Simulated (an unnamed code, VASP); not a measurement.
## Cross-check of SnGe2 between VASP and the unnamed code

One calculation is typed for both programs; each brings its own data sets. How far apart do they land? The cell is generated by rule, not measured, and may not be a known phase. The cell is taken from a series of runs on this material, whose earlier steps may have relaxed, scaled, displaced or heated it; both programs get it as it stands.

Program: the unnamed code. Level of theory: plane waves, with VASP 6.6.1 beside it; PBEsol. Results are calculated unless marked as measured.

The structure was built from a prototype and need not be the compound's stable phase.

## (1) The starting structure

Symmetry: Ccce, No. 68, orthorhombic system. Conventional cell: a = 8.409 Å, b = 8.409 Å, c = 11.892 Å, α = 90.00°, β = 90.00°, γ = 90.00°. Sn has 4 Ge at 2.57 Å nearest. Ge has 2 Sn at 2.57 Å nearest. Nearest to Ge lie 2 Sn at 2.57 Å. Farther neighbours are not listed.

As a file:

```
Sn Ge
1.0
     5.94576    0.00000    0.00000
     0.00000    5.94576    0.00000
     0.00000    0.00000   11.89152
Sn Ge
4 8
Direct
  0.00000 0.00000 0.00000
  0.00000 0.00000 0.50000
  0.50000 0.50000 0.25000
  0.50000 0.50000 0.75000
  0.24524 0.25476 0.12500
  0.25476 0.24524 0.62500
  0.75476 0.74524 0.12500
  0.74524 0.75476 0.62500
  0.75000 0.25000 0.37500
  0.75000 0.25000 0.87500
  0.25000 0.75000 0.37500
  0.25000 0.75000 0.87500
```

## (2) VASP: single point, PBEsol, pair 1

A single point takes one fixed geometry, so differences don't come from the geometry; what else differs is listed under the comparison.

Lines of VASP's logs that name or quote its potential files are left out.

File INCAR:

```
SYSTEM = SnGe2
PREC = Accurate
ENCUT = 500
EDIFF = 1E-06
NELM = 120
ISMEAR = 1
SIGMA = 0.2
LREAL = .FALSE.
ALGO = Normal
GGA = PS
NBANDS = 104
LORBIT = 11
LWAVE = .FALSE.
LCHARG = .FALSE.
ISIF = 2
LASPH = .TRUE.
GGA_COMPAT = .FALSE.
KPAR = 2
```

File POSCAR:

```
SnGe2
1.0
    5.9457589544      0.0000000000      0.0000000000
    0.0000000000      5.9457589544      0.0000000000
    0.0000000000      0.0000000000     11.8915179088
Sn Ge
4 8
Direct
    0.0000000000      0.0000000000      0.0000000000
    0.0000000000      0.0000000000      0.5000000000
    0.5000000000      0.5000000000      0.2500000000
    0.5000000000      0.5000000000      0.7500000000
    0.2452429502      0.2547570498      0.1250000000
    0.2547570498      0.2452429502      0.6250000000
    0.7547570498      0.7452429502      0.1250000000
    0.7452429502      0.7547570498      0.6250000000
    0.7500000000      0.2500000000      0.3750000000
    0.7500000000      0.2500000000      0.8750000000
    0.2500000000      0.7500000000      0.3750000000
    0.2500000000      0.7500000000      0.8750000000
```

File KPOINTS:

```
Automatic mesh
0
Gamma
6 6 4
0 0 0
```

PAW data sets: Sn_d and Ge_d (PBE family, release 64).

Run with:

```sh
> mpirun -np 2 vasp_std
```

Numbers of over 12 decimals in the logs are rounded to 6 here.

What it wrote:

```text
[banner, memory and clock lines left out]
running    2 mpi-ranks, on    1 nodes
 distrk:  each k-point on    1 cores,    2 groups
 distr:  one band on    1 cores,    1 groups

 POSCAR found type information on POSCAR SnGe
 POSCAR found :  2 types and      12 ions
|                                                                             |
|               ----> ADVICE to this user running VASP <----                  |
|                                                                             |
|     You enforced a specific xc type in the INCAR file but a different       |
|     [... a line on the potential file left out ...]
|     I HOPE YOU KNOW WHAT YOU ARE DOING!                                     |
|                                                                             |

 LDA part: xc-table for (Slater+PW92), standard interpolation
 POSCAR, INCAR and KPOINTS ok, starting setup
 FFT: planning ... GRIDC
 FFT: planning ... GRID_SOFT
 FFT: planning ... GRID
 WAVECAR not read
 entering main loop
       N       E                     dE             d eps       ncg     rms          rms(c)
DAV:   1     0.219060940848E+04    0.21906E+04   -0.75318E+04 10120   0.332E+03
DAV:   2     0.490068152605E+03   -0.17005E+04   -0.16299E+04  8112   0.104E+03
DAV:   3     0.138706078847E+02   -0.47620E+03   -0.46198E+03  8408   0.284E+02
DAV:   4    -0.405268700764E+02   -0.54397E+02   -0.52721E+02  9296   0.105E+02
DAV:   5    -0.429730839022E+02   -0.24462E+01   -0.24215E+01  8912   0.238E+01    0.677E+00
DAV:   6    -0.426807410974E+02    0.29234E+00   -0.11592E+00 11424   0.482E+00    0.338E+00
DAV:   7    -0.425356205126E+02    0.14512E+00   -0.32102E-01  9944   0.247E+00    0.532E-01
DAV:   8    -0.425371926506E+02   -0.15721E-02   -0.50745E-02 10808   0.846E-01    0.214E-01
DAV:   9    -0.425371970549E+02   -0.44043E-05   -0.28809E-03 10000   0.336E-01    0.108E-01
DAV:  10    -0.425372131239E+02   -0.16069E-04   -0.48670E-04  9432   0.375E-01    0.254E-02
DAV:  11    -0.425372259247E+02   -0.12801E-04   -0.11813E-04 11472   0.110E-01    0.110E-02
DAV:  12    -0.425372313713E+02   -0.54465E-05   -0.51384E-05  9152   0.432E-02    0.671E-03
DAV:  13    -0.425372324068E+02   -0.10355E-05   -0.20385E-06  5904   0.268E-02    0.206E-03
DAV:  14    -0.425372327018E+02   -0.29498E-06   -0.16999E-06  5872   0.603E-03
   1 F= -.42537233E+02 E0= -.42536699E+02  d E =-.160148E-02
```

Hardware: 2 MPI ranks of AMD EPYC 9R45 (Zen 5), shared host.

OUTCAR, selected parts (step 2):

```text
ion  position               nearest neighbor table
   1  0.000  0.000  0.000-  10 2.57  12 2.57   5 2.57   7 2.57
   2  0.000  0.000  0.500-   9 2.57  11 2.57   6 2.57   8 2.57
   3  0.500  0.500  0.250-   9 2.57  11 2.57   5 2.57   7 2.57
   4  0.500  0.500  0.750-  10 2.57  12 2.57   6 2.57   8 2.57
   5  0.245  0.255  0.125-   1 2.57   3 2.57
   6  0.255  0.245  0.625-   2 2.57   4 2.57
   7  0.755  0.745  0.125-   1 2.57   3 2.57
   8  0.745  0.755  0.625-   2 2.57   4 2.57
   9  0.750  0.250  0.375-   2 2.57   3 2.57
  10  0.750  0.250  0.875-   1 2.57   4 2.57
  11  0.250  0.750  0.375-   2 2.57   3 2.57
  12  0.250  0.750  0.875-   1 2.57   4 2.57

  LATTYP: Found a simple tetragonal cell.
 ALAT       =     5.9457589544
 C/A-ratio  =     2.0000000000

 Subroutine GETGRP returns: Found  8 space group operations
 (whereof  2 operations were pure point group operations)

The static configuration has the point symmetry C_2 .
 The point group associated with its full space group is D_2h.

 Found     39 irreducible k-points:

   k-points           NKPTS =     39   k-points in BZ     NKDIM =     39   number of bands    NBANDS=    104

   dimension x,y,z NGX =    48 NGY =   48 NGZ =   90
   dimension x,y,z NGXF=    96 NGYF=   96 NGZF=  180

   ENCUT  =  500.0 eV  36.75 Ry    6.06 a.u.  10.84 10.84 21.68*2*pi/ulx,y,z

   NELECT =     168.0000    total number of electrons

 k-points in reciprocal lattice and weights: Automatic mesh
   0.00000000  0.00000000  0.00000000       0.007
   0.16666667  0.00000000  0.00000000       0.028
   0.33333333  0.00000000  0.00000000       0.028
   0.50000000  0.00000000  0.00000000       0.014
   0.16666667  0.16666667  0.00000000       0.014
  -0.16666667  0.16666667  0.00000000       0.014
   0.33333333  0.16666667  0.00000000       0.028
  -0.16666667  0.33333333  0.00000000       0.028
   0.50000000  0.16666667  0.00000000       0.028
[...]
0.50000000  0.33333333  0.50000000       0.028
   0.50000000  0.50000000  0.50000000       0.007

 average (electrostatic) potential at core
       1-104.2446       2-104.2446       3-104.2446       4-104.2446       5 -76.5465
       6 -76.5465       7 -76.5465       8 -76.5465       9 -76.5458      10 -76.5458
      11 -76.5458      12 -76.5458

 E-fermi :   2.7006

 k-point     1 :       0.0000    0.0000    0.0000
  band No.  band energies     occupation
    ...
     79       1.0312      2.00000
     80       1.8952      2.00000
     81       1.8954      2.00000
     82       2.0483      2.00004
     83       2.0485      2.00004
     84       2.9808     -0.06350
     85       2.9834     -0.06251
     86       3.3355     -0.00007
     87       3.3673     -0.00003
     88       3.3699     -0.00002
    ...

 k-point     2 :       0.1667    0.0000    0.0000
  band No.  band energies     occupation
    ...
     81       1.7217      2.00000
     82       2.0854      2.00012
     83       2.0857      2.00012
     84       2.6599      1.33688
     85       2.6636      1.30789
     86       3.0862     -0.02004
     87       3.0933     -0.01798
     88       3.1027     -0.01548
     89       3.5838     -0.00000
     90       3.5854     -0.00000
    ...

 k-point     3 :       0.3333    0.0000    0.0000
  band No.  band energies     occupation
    ...
     80       1.5514      2.00000
     81       1.7507      2.00000
     82       1.7594      2.00000
     83       2.1442      2.00060
     84       2.4898      2.05973
     85       2.9282     -0.06829
     86       2.9291     -0.06857
     87       3.0394     -0.03766
     88       3.0490     -0.03353
     89       3.6270     -0.00000
    ...

  Total       -0.1301444     -0.1301444     -0.3529636     -0.0049955      0.0000000      0.0000000
  in kB       -0.4960028     -0.4960028     -1.3452053     -0.0190388      0.0000000      0.0000000
  external PRESSURE =      -0.7790703 kB  Pullay stress =       0.0000000 kB

  energy-cutoff  :      500.00
  volume of cell :      420.39
      direct lattice vectors                 reciprocal lattice vectors
     5.945758954  0.000000000  0.000000000     0.168187107  0.000000000  0.000000000
     0.000000000  5.945758954  0.000000000     0.000000000  0.168187107  0.000000000
     0.000000000  0.000000000 11.891517909     0.000000000  0.000000000  0.084093554

 POSITION                                       TOTAL-FORCE (eV/Angst)
 -----------------------------------------------------------------------------------
      0.00000      0.00000      0.00000        -0.000000     -0.000000     -0.000046
      0.00000      0.00000      5.94576         0.000000     -0.000000     -0.000046
      2.97288      2.97288      2.97288         0.000000     -0.000000      0.000046
      2.97288      2.97288      8.91864         0.000000     -0.000000      0.000046
      1.45816      1.51472      1.48644        -0.106819      0.106819     -0.000000
      1.51472      1.45816      7.43220         0.106819     -0.106819     -0.000000
      4.48760      4.43103      1.48644         0.106819     -0.106819     -0.000000
      4.43103      4.48760      7.43220        -0.106819      0.106819     -0.000000
      4.45932      1.48644      4.45932         0.000000     -0.000000     -0.000000
      4.45932      1.48644     10.40508         0.000000     -0.000000     -0.000000
      1.48644      4.45932      4.45932         0.000000     -0.000000     -0.000000
      1.48644      4.45932     10.40508         0.000000     -0.000000     -0.000000
 -----------------------------------------------------------------------------------
    total drift:                               -0.000000     -0.000000     -0.000000

  FREE ENERGIE OF THE ION-ELECTRON SYSTEM (eV)
  ---------------------------------------------------
  free  energy   TOTEN  =       -42.5372327018 eV

  energy  without entropy=      -42.5356312243  energy(sigma->0) =      -42.53669888

 total charge
# of ion       s       p       d       tot
------------------------------------------
    1        1.214   1.157  10.026  12.397
    2        1.214   1.157  10.026  12.397
    3        1.214   1.157  10.026  12.397
    4        1.214   1.157  10.026  12.397
    5        1.258   0.929   9.981  12.168
    6        1.258   0.929   9.981  12.168
    7        1.258   0.929   9.981  12.168
    8        1.258   0.929   9.981  12.168
    9        1.258   0.930   9.981  12.168
   10        1.258   0.930   9.981  12.168
   11        1.258   0.930   9.981  12.168
   12        1.258   0.930   9.981  12.168
--------------------------------------------------
tot         14.920  12.062 119.951 146.933

[... 3 further parts left out ...]
```

The run ends at a pressure of -0.08 GPa, with forces up to 0.15 eV/Å.

## (3) the unnamed code: single point, PBEsol, pair 1

The unnamed code runs on its default PAW (the set named soft_2) files.

The same cell, functional, mesh and smearing now go to the unnamed code, which takes its cutoff from its data sets.

File input.yaml:

```yaml
crystal:
  lattice:
    - [5.9457589544, 0.0, 0.0]
    - [0.0, 5.9457589544, 0.0]
    - [0.0, 0.0, 11.8915179088]
  atoms:
    - { symbol: Sn, position: [0.0, 0.0, 0.0] }
    - { symbol: Sn, position: [0.0, 0.0, 0.5] }
    - { symbol: Sn, position: [0.5, 0.5, 0.25] }
    - { symbol: Sn, position: [0.5, 0.5, 0.75] }
    - { symbol: Ge, position: [0.2452429502, 0.2547570498, 0.125] }
    - { symbol: Ge, position: [0.2547570498, 0.2452429502, 0.625] }
    - { symbol: Ge, position: [0.7547570498, 0.7452429502, 0.125] }
    - { symbol: Ge, position: [0.7452429502, 0.7547570498, 0.625] }
    - { symbol: Ge, position: [0.75, 0.25, 0.375] }
    - { symbol: Ge, position: [0.75, 0.25, 0.875] }
    - { symbol: Ge, position: [0.25, 0.75, 0.375] }
    - { symbol: Ge, position: [0.25, 0.75, 0.875] }
kpoints:
  mp_grid: { grid: [6, 6, 4] }
hamiltonian:
  xc: pbesol
scf:
  occupations: { method: methfessel_paxton, width: 0.2 }
output:
  forces: true
  stress: true
  eigenvalues: true
```

Run with:

```sh
> dft run input.yaml --threads 8 --pin off --max-ram 14336MiB --backend cpu --events-out ev --progress --plain --runs-dir out
```

What it wrote:

```text
Engine: dft, aarch64-unknown-linux-gnu
Pseudopotentials: kind: paw
Pseudopotential: Sn, paw, valence charge 14, recommended cutoff 420 eV (normal), Sn.paw
Pseudopotential: Ge, paw, valence charge 14, recommended cutoff 420 eV (normal), Ge.paw
Functional definition: PBEsol
  exchange = pbesol_x
  correlation = pbesol_c
Crystal: 12 atoms, lattice volume = 420.390 Å³
Basis set: ecut = 420 eV, 8183 PW (Γ), exchange–correlation on 80×80×160 points (8 copies of the dense FFT grid, shifted against one another)
Bands: 101, of which v1, the nominal top of the filled ones, is band 84 counted from 1 (83 counted from 0)
Symmetry: 8 space group operations
Space group: Ccce (ITA 68), of the structure as read, at distance tolerance 7.5e-5 Å
k-points: 39 of 144
Non-local potential: Sn, projectors of the file, l = 0: 2, l = 1: 2, l = 2: 2, l = 3: 2
Non-local potential: Ge, projectors of the file, l = 0: 2, l = 1: 2, l = 2: 3, l = 3: 1
PAW form: soft (Blöchl's): semilocal exchange-correlation on the pseudo side does not see the compensation charge
PAW frozen core: Sn, regenerated for the run's functional, and the local potential with it (the file was generated under x = pbe(κ = 0.804, μ = 0.219515), c = pbe(β = 0.066725))
PAW frozen core: Ge, regenerated for the run's functional, and the local potential with it (the file was generated under x = pbe(κ = 0.804, μ = 0.219515), c = pbe(β = 0.066725))
PAW one-centre angular grid: Sn, 590 points (default); XC on 64 Gauss nodes
PAW one-centre angular grid: Ge, 590 points (default); XC on 64 Gauss nodes
Initial density: superposition of atomic densities (neutral atoms: chi_scale 0, normalization atom), corrected by the library's trained network
Initial wavefunctions: pseudopotential atomic-orbital guess
Functional: x = pbesol(κ = 0.804, μ = 0.123457), c = pbesol(β = 0.046)
SCF iter   1: F=—  HF=-57813.113692 eV  |F-HF|=—  |Δ(HF+E_count)|=         —  Δρ=2.15e-3  dr2=2.39e-2  ethr=1.77e-3  ⟨swp⟩=6.5  Hψ=14653  notcnv=0
preconditioner: auto → LDOS  [metal: Δε(μ)=0.026 eV  Ē_g=6.705 eV  σ=0.200 eV  W_gap=0.11  n_scr=76 (ndim 8)  ℏωp=12.5 eV  f_vac=0.020  D(μ)=9.11/eV (n_scr^D=54)  β→1.0]
SCF iter   2: F=—  HF=-57813.101008 eV  |F-HF|=—  |Δ(HF+E_count)|=   1.27e-2  S|Δr|=    0.00e0  Δρ=4.04e-4  dr2=6.94e-4  ethr=1.42e-5  ⟨swp⟩=2.8  Hψ=7969  notcnv=0
SCF iter   3: F=—  HF=-57813.101176 eV  |F-HF|=—  |Δ(HF+E_count)|=   1.68e-4  S|Δr|=    0.00e0  Δρ=2.36e-4  dr2=2.54e-4  ethr=4.13e-7  ⟨swp⟩=2.0  Hψ=7046  notcnv=0
SCF iter   4: F=—  HF=-57813.101008 eV  |F-HF|=—  |Δ(HF+E_count)|=   1.68e-4  S|Δr|=    0.00e0  Δρ=8.45e-5  dr2=1.95e-5  ethr=1.51e-7  ⟨swp⟩=2.0  Hψ=7047  notcnv=0
SCF iter   5: F=—  HF=-57813.101104 eV  |F-HF|=—  |Δ(HF+E_count)|=   9.56e-5  S|Δr|=    0.00e0  Δρ=2.04e-5  dr2=2.59e-6  ethr=1.16e-8  ⟨swp⟩=2.0  Hψ=7031  notcnv=0
SCF iter   6: F=—  HF=-57813.101103 eV  |F-HF|=—  |Δ(HF+E_count)|=   5.46e-7  S|Δr|=    0.00e0  Δρ=7.30e-6  dr2=2.70e-7  ethr=1.54e-9  ⟨swp⟩=2.0  Hψ=5489  notcnv=0
SCF iter   7: F=-57813.101103 eV  HF=-57813.101103 eV  |F-HF|=1.02e-8  |Δ(HF+E_count)|=   6.78e-8  S|Δr|=    0.00e0  Δρ=1.70e-6  dr2=1.39e-8  ethr=5.95e-11  ⟨swp⟩=10.5  Hψ=16331  notcnv=0
SCF 1 converged in 7 iterations: F = -57813.101103 eV  dr2 = 1.39e-8
  greatest PAW one-centre occupation: 0.998 electrons in one spin orbital (limit 2), on the Ge atom at site 11 (counted from 0), in its partial waves of l = 2
SCF converged after 7 iterations
Stability not checked: this state was not tested for a lower state beside it, because cold or Methfessel-Paxton smearing, or corrected tetrahedra, fill the levels in a way that the test cannot read (fill_not_monotonic; see scf.lower_state_search)
Free energy (F): -57813.101103 eV
Harris-Foulkes:  -57813.101103 eV  (|F-HF|=1.02e-8)
Internal energy: -57813.099434 eV  (E = F + TS)
E sigma→0 (E₀):  -57813.100686 eV
Entropy (-TS):   -0.001670 eV (-0.139 meV/atom)
Fermi energy:    4.962511 eV
--- Per-component energies (eV) ---
  E_band       = -2248.179162
  E_kinetic    = 1618.288746
  E_local      = -27283.377452  (includes V_loc(G=0)·N_el)
  E_nonlocal   = 3211.504108
  E_hartree    = 12481.441487
  E_xc         = -2101.460712
  E_vxc        = -884.174226  (∫ρ·V_xc dr)
  E_paw        = -32065.332573  (= ΣΔE_a)
  E_vpaw       = -3873.324222  (= ΣTr[D̂ρ^β])
  E_aug_tail   = 0.003291  (compensation charges beyond the density's cutoff)
  E_ewald      = -13682.649178
  E_core_change = 8.482849  (= ΣΔE_core)
  E_smearing   = -0.001670  (= −TS)
  E_closure    = 0.000000  (closes the sum)
  Σ components = -57813.101103   (vs F -57813.101103, Δ=0.00e0)
--- Forces (eV/Å), atoms counted from 1 ---
  atom   1  Sn    -0.00000000     0.00000000    -0.00000953
  atom   2  Sn     0.00000000     0.00000000    -0.00000953
  atom   3  Sn     0.00000000     0.00000000     0.00000953
  atom   4  Sn    -0.00000000     0.00000000     0.00000953
  atom   5  Ge    -0.10707130     0.10707130     0.00000000
  atom   6  Ge     0.10707130    -0.10707130     0.00000000
  atom   7  Ge     0.10707130    -0.10707130     0.00000000
  atom   8  Ge    -0.10707130     0.10707130     0.00000000
  atom   9  Ge     0.00000000     0.00000000     0.00000000
  atom  10  Ge     0.00000000     0.00000000     0.00000000
  atom  11  Ge     0.00000000     0.00000000     0.00000000
  atom  12  Ge     0.00000000     0.00000000     0.00000000
  max |Σ_I F_I| component: 1.39e-17 eV/Å
--- Stress (GPa, compression-positive) ---
        0.037615      -0.001938       0.000000
       -0.001938       0.037615       0.000000
        0.000000       0.000000      -0.051263
  P = ⅓ Tr σ = 0.0080 GPa (0.080 kbar)
--- Band table (eV; the first three rows and the last of 39) ---
  k-point 0: bands = [... 80 lower, 4.1579, 4.3101, 4.3103, 5.2429, 5.2455, 5.5981, 5.6301, 5.6323, ... 13 higher]
  k-point 1: bands = [... 80 lower, 3.9335, 4.4839, 4.5976, 5.1949, 5.1962, 5.4446, 5.4446, 5.4604, ... 13 higher]
  k-point 2: bands = [... 80 lower, 4.0288, 4.0288, 5.0652, 5.0652, 5.2030, 5.2030, 5.2690, 5.2690, ... 13 higher]
  k-point 38: bands = [... 80 lower, 4.2292, 4.2292, 5.3290, 5.3290, 5.7280, 5.7280, 6.0811, 6.0811, ... 13 higher]
```

The job ended after 20 s (8 threads of Arm Neoverse N1, shared host; peak memory 2.6 GiB).

Reading the cycles: dr2 is the Hartree energy of the density residual (eV), the measure of convergence; HF is the Harris–Foulkes estimate of the energy, which meets the free energy F at convergence.

The run ends at a pressure of 0.01 GPa, with forces up to 0.15 eV/Å.

## (4) Comparison

Known differences besides the potentials themselves: the cutoff is 420 eV in the unnamed code and 500 eV in VASP; the unnamed code makes its cores anew for this functional, VASP keeps those of its PBE data sets. Total energies have different zeros and are not compared.

Compared:

```csv
quantity,unnamed code,VASP,difference
pressure (GPa),0.01,-0.08,+0.09
```

Forces on 7 of the 12 atoms, those with the largest forces and the largest differences (eV/Å; atoms numbered as in POSCAR):

```csv
atom,"unnamed code x, y, z","VASP x, y, z"
Sn2,"0.000, 0.000, 0.000","0.000, 0.000, 0.000"
Sn3,"0.000, 0.000, 0.000","0.000, 0.000, 0.000"
Sn4,"0.000, 0.000, 0.000","0.000, 0.000, 0.000"
Ge5,"-0.107, 0.107, 0.000","-0.107, 0.107, 0.000"
Ge6,"0.107, -0.107, 0.000","0.107, -0.107, 0.000"
Ge7,"0.107, -0.107, 0.000","0.107, -0.107, 0.000"
Ge8,"-0.107, 0.107, 0.000","-0.107, 0.107, 0.000"
```

The forces differ by 0.1 meV/Å r.m.s., which is 0.2 % of the r.m.s. force of 0.050 eV/Å (both taken over all components).

(Continued in part 2 of 2.)

[Lines on the potential files, build, host, timing and source positions are cut from VASP's logs without a mark.]

[Logs are printed without paths, hosts, clocks, repeated set-up lines and the standing remarks that a program may print on its own settings, such as how far it seeks lower states.]

[Hosts, paths, dates, database ids (printed as entryN), source tags and the programs' standing remarks are cut or masked in the printed files.]

[VASP runs that did not converge can be left out without a line of their own.]
